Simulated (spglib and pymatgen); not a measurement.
Space group C2 (No. 5); a = 6.640 Å, b = 8.792 Å, c = 4.843 Å, α = 90.00°, β = 102.24°, γ = 90.00°

```json
[
 {"atom": "Mg", "site": "2a", "symmetry": "2", "x": "0.0000", "y": "0.7607", "z": "0.0000"},
 {"atom": "Fe", "site": "2a", "symmetry": "2", "x": "0.0000", "y": "0.1385", "z": "0.0000"},
 {"atom": "As", "site": "4c", "symmetry": "1", "x": "0.2360", "y": "0.4528", "z": "0.4002"},
 {"atom": "O", "site": "4c", "symmetry": "1", "x": "0.0996", "y": "0.9455", "z": "0.2749"},
 {"atom": "O", "site": "4c", "symmetry": "1", "x": "0.2397", "y": "0.6151", "z": "0.2042"},
 {"atom": "O", "site": "4c", "symmetry": "1", "x": "0.2338", "y": "0.2891", "z": "0.2122"},
 {"atom": "O", "site": "2b", "symmetry": "2", "x": "0.5000", "y": "0.9829", "z": "0.5000"}
]
```

### Question
Expand the sites to the full conventional cell.

### Answer
22 atoms, in fractional coordinates:

| atom | x | y | z |
|---|---|---|---|
| Mg | 0.0000 | 0.7607 | 0.0000 |
| Mg | 0.5000 | 0.2607 | 0.0000 |
| Fe | 0.0000 | 0.1385 | 0.0000 |
| Fe | 0.5000 | 0.6385 | 0.0000 |
| As | 0.2360 | 0.4528 | 0.4002 |
| As | 0.2640 | 0.9528 | 0.5998 |
| As | 0.7360 | 0.9528 | 0.4002 |
| As | 0.7640 | 0.4528 | 0.5998 |
| O | 0.0996 | 0.9455 | 0.2749 |
| O | 0.4004 | 0.4455 | 0.7251 |
| O | 0.5996 | 0.4455 | 0.2749 |
| O | 0.9004 | 0.9455 | 0.7251 |
| O | 0.2397 | 0.6151 | 0.2042 |
| O | 0.2603 | 0.1151 | 0.7958 |
| O | 0.7397 | 0.1151 | 0.2042 |
| O | 0.7603 | 0.6151 | 0.7958 |
| O | 0.2338 | 0.2891 | 0.2122 |
| O | 0.2662 | 0.7891 | 0.7878 |
| O | 0.7338 | 0.7891 | 0.2122 |
| O | 0.7662 | 0.2891 | 0.7878 |
| O | 0.0000 | 0.4829 | 0.5000 |
| O | 0.5000 | 0.9829 | 0.5000 |

Coordinates from mp-2218028 of the Materials Project (computed, not measured). (spglib and pymatgen; tolerance 0.01 Å.)
